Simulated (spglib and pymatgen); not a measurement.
Simulated powder pattern, Fe Kα, λ = 1.93735 Å (kinematic, ideal powder, no thermal factors, no anomalous dispersion; the 14 strongest lines at most, above 1 %, up to 2θ = 90°):

```tsv
2θ (°)	I/Imax (%)
34.10	21
37.27	11
43.36	49
43.54	12
46.16	100
49.00	42
62.72	16
65.46	13
67.61	5.5
73.36	5.8
73.74	16
75.79	17
79.44	4.5
83.43	19
```

Problem. To which candidate does the pattern belong?
A. Er2InCu2, P4/mbm (No. 127), a = b = 7.3871 Å, c = 3.7227 Å, α = β = γ = 90.00°
B. ErInAu, P-62m (No. 189), a = b = 7.6252 Å, c = 3.9829 Å, α = β = 90.00°, γ = 120.00°
C. ErInNi4, F-43m (No. 216), a = b = c = 6.9482 Å, α = β = γ = 90.00°
D. ErIn5Co, P4/mmm (No. 123), a = b = 4.5337 Å, c = 7.4136 Å, α = β = γ = 90.00°

Solution. A, Er2InCu2, P4/mbm (No. 127), a = b = 7.3871 Å, c = 3.7227 Å, α = β = γ = 90.00°

Other candidates: ErInNi4, DFT-relaxed, Materials Project mp-1024983; ErIn5Co, DFT-relaxed, Materials Project mp-12872; ErInAu, DFT-relaxed, Materials Project mp-30375.

Coordinates from mp-1078738 of the Materials Project (computed, not measured). By spglib and pymatgen, symprec 0.01 Å.
